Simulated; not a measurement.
DFT, PBE, plane waves, the program's default PAW files: unreconstructed Si(100) slab of 8 layers, 1x1, O adatom, atoms displaced (Si8O), unrelaxed, 9 atoms. Basis and mesh were picked for this test and aren't claimed converged.

```yaml
cell: 3.84, 3.84, 31.10 Å; 90, 90, 90°
distance_to_the_nearest_atom: 1.97 to 2.35 Å
task: single point
k mesh: 6×6×1
hamiltonian.xc: pbe
kind_of_files: paw
scf.occupations.method: fermi_dirac
scf.occupations.width: 0.1 eV
scf.initial_density.chi_scale: 0.1
output.forces: true
binding of workers (--pin): off
k-point pools (--kpoint-pools): 1
memory maximum (--max-ram): 8GiB
accuracy: medium (default)
basis.precision: auto (default)
basis.xc_grid: 2 (default)
scf.eigensolver.kind: auto (default)
scf.convergence.dr2_threshold: 1e-07 (default)
scf.lower_state_search: light (default)
k-points after symmetry: 20
bands_at_the_start: 28
electrons: 38
plane waves at Γ: 8983
cutoff (eV): 420
FFT grid: 27×27×216
symmetry_operations: 1
```

One run each.

All on 4 threads. Base settings, kept where nothing else is said: scf.mixing.algorithm = auto (default), scf.mixing.preconditioner = auto (default) (scf.mixing.beta, scf.mixing.ndim, scf.mixing.q_tf not set). The settings tried:
- scf.mixing.algorithm = broyden, scf.mixing.beta = 1
- scf.mixing.algorithm = broyden, scf.mixing.beta = 0.7
- scf.mixing.algorithm = anderson, scf.mixing.ndim = 4
- scf.mixing.preconditioner = kerker_dos
- scf.mixing.ndim = 16
- scf.mixing.algorithm = broyden, scf.mixing.preconditioner = kerker, scf.mixing.q_tf = 1.5 1/Å
- scf.mixing.algorithm = broyden, scf.mixing.preconditioner = kerker, scf.mixing.q_tf = 0.5 1/Å
- scf.mixing.preconditioner = ldos
- scf.mixing.preconditioner = kerker
- scf.mixing.algorithm = broyden, scf.mixing.beta = 0.3
- scf.mixing.algorithm = broyden, scf.mixing.preconditioner = none
- scf.mixing.algorithm = anderson, scf.mixing.ndim = 16
- scf.mixing.algorithm = broyden, scf.mixing.beta = 0.1
- scf.mixing.preconditioner = none
- scf.mixing.algorithm = broyden, scf.mixing.preconditioner = kerker
- scf.mixing.algorithm = anderson
- scf.mixing.preconditioner = local_kerker
- scf.mixing.algorithm = msr1
- scf.mixing.ndim = 4
- scf.mixing.algorithm = anderson, scf.mixing.ndim = 1
- the base settings
- scf.mixing.algorithm = broyden

Q: Which settings need the fewest SCF iterations (all cycles of the run, searches included), which the most, and do any fail to converge?

A: Fewest SCF iterations (all cycles of the run, searches included), with those close behind: scf.mixing.ndim = 4 (20); the base settings (23); scf.mixing.algorithm = msr1 (23); scf.mixing.preconditioner = ldos (23). Most among those that reach the base run's result: scf.mixing.algorithm = broyden, scf.mixing.preconditioner = kerker (55); scf.mixing.preconditioner = kerker (54); scf.mixing.algorithm = anderson, scf.mixing.ndim = 1 (52); scf.mixing.algorithm = broyden, scf.mixing.preconditioner = none (50). All converged.

```json
[
 {"setting": "scf.mixing.ndim = 4", "SCF iterations (all cycles of the run, searches included)": "20", "applications of H to a band": "78816", "end": "converged"},
 {"setting": "the base settings", "SCF iterations (all cycles of the run, searches included)": "23", "applications of H to a band": "86423", "end": "converged"},
 {"setting": "scf.mixing.algorithm = msr1", "SCF iterations (all cycles of the run, searches included)": "23", "applications of H to a band": "86423", "end": "converged"},
 {"setting": "scf.mixing.preconditioner = ldos", "SCF iterations (all cycles of the run, searches included)": "23", "applications of H to a band": "86423", "end": "converged"},
 {"setting": "scf.mixing.algorithm = broyden, scf.mixing.beta = 0.3", "SCF iterations (all cycles of the run, searches included)": "26", "applications of H to a band": "66839", "end": "converged"},
 {"setting": "scf.mixing.algorithm = broyden, scf.mixing.beta = 0.1", "SCF iterations (all cycles of the run, searches included)": "27", "applications of H to a band": "43625", "end": "converged"},
 {"setting": "scf.mixing.algorithm = broyden, scf.mixing.beta = 0.7", "SCF iterations (all cycles of the run, searches included)": "27", "applications of H to a band": "95717", "end": "converged"},
 {"setting": "scf.mixing.algorithm = broyden, scf.mixing.preconditioner = kerker, scf.mixing.q_tf = 0.5 1/Å", "SCF iterations (all cycles of the run, searches included)": "27", "applications of H to a band": "61871", "end": "converged"},
 {"setting": "scf.mixing.ndim = 16", "SCF iterations (all cycles of the run, searches included)": "30", "applications of H to a band": "92344", "end": "converged"},
 {"setting": "scf.mixing.preconditioner = none", "SCF iterations (all cycles of the run, searches included)": "31", "applications of H to a band": "140565", "end": "converged"},
 {"setting": "scf.mixing.algorithm = anderson", "SCF iterations (all cycles of the run, searches included)": "34", "applications of H to a band": "162876", "end": "converged"},
 {"setting": "scf.mixing.preconditioner = local_kerker", "SCF iterations (all cycles of the run, searches included)": "35", "applications of H to a band": "107239", "end": "converged"},
 {"setting": "scf.mixing.preconditioner = kerker_dos", "SCF iterations (all cycles of the run, searches included)": "38", "applications of H to a band": "55089", "end": "converged"},
 {"setting": "scf.mixing.algorithm = anderson, scf.mixing.ndim = 4", "SCF iterations (all cycles of the run, searches included)": "40", "applications of H to a band": "456148", "end": "converged"},
 {"setting": "scf.mixing.algorithm = broyden", "SCF iterations (all cycles of the run, searches included)": "45", "applications of H to a band": "194373", "end": "converged"},
 {"setting": "scf.mixing.algorithm = broyden, scf.mixing.beta = 1", "SCF iterations (all cycles of the run, searches included)": "45", "applications of H to a band": "194373", "end": "converged"},
 {"setting": "scf.mixing.algorithm = anderson, scf.mixing.ndim = 16", "SCF iterations (all cycles of the run, searches included)": "46", "applications of H to a band": "373757", "end": "converged"},
 {"setting": "scf.mixing.algorithm = broyden, scf.mixing.preconditioner = kerker, scf.mixing.q_tf = 1.5 1/Å", "SCF iterations (all cycles of the run, searches included)": "46", "applications of H to a band": "57038", "end": "converged"},
 {"setting": "scf.mixing.algorithm = broyden, scf.mixing.preconditioner = none", "SCF iterations (all cycles of the run, searches included)": "50", "applications of H to a band": "325745", "end": "converged"},
 {"setting": "scf.mixing.algorithm = anderson, scf.mixing.ndim = 1", "SCF iterations (all cycles of the run, searches included)": "52", "applications of H to a band": "1946646", "end": "converged"},
 {"setting": "scf.mixing.preconditioner = kerker", "SCF iterations (all cycles of the run, searches included)": "54", "applications of H to a band": "65771", "end": "converged"},
 {"setting": "scf.mixing.algorithm = broyden, scf.mixing.preconditioner = kerker", "SCF iterations (all cycles of the run, searches included)": "55", "applications of H to a band": "67405", "end": "converged"}
]
```

1 planned setting was not run, for want of time.

Keys are those of the program.
